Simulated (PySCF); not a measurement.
Gas-phase reaction: SnH4 + 2 Cl → SnH2Cl2 + 2 H

Energies from PySCF, thermal terms from the rigid-rotor harmonic-oscillator model, ideal gas at 1 bar. † marks an energy on the PBE0/def2-TZVP geometry and frequencies; other levels use their own. MP2 and CCSD(T) freeze the core. Open shells (unrestricted): Cl (multiplicity 2), H (multiplicity 2); the rest are closed-shell singlets. Spin-orbit splitting is ignored; it lowers the true energy and changes the entropy of Cl. B3LYP is the form with VWN-RPA correlation. Sn: scalar-relativistic def2 core potential, no spin-orbit coupling. SnH2Cl2: computed as isolated molecules; such fragments, hydroxides, amides, oligomers or adducts are transient or little studied in the gas. MP2 isn't extrapolated to the basis-set limit. CCSD(T) isn't extrapolated to the basis-set limit.

```csv
level,"ΔH°(298 K), kJ"
B3LYP/def2-TZVP†,-111
CCSD(T)/def2-SVP†,-95
CCSD(T)/def2-TZVPP†,-116
HF/def2-TZVP†,-96
MP2/def2-SVP†,-148
PBE/def2-SVP,…
PBE0/def2-SVP†,-147
PBE0/def2-TZVP,…
r2SCAN/def2-TZVP†,-158
ωB97M-V/def2-TZVP†,…
ωB97X-V/def2-TZVP†,…
```

Task: Fill in the missing entries.

Result: 
- PBE/def2-SVP, ΔH°(298 K), kJ: -165
- PBE0/def2-TZVP, ΔH°(298 K), kJ: -157
- ωB97M-V/def2-TZVP†, ΔH°(298 K), kJ: -149
- ωB97X-V/def2-TZVP†, ΔH°(298 K), kJ: -147
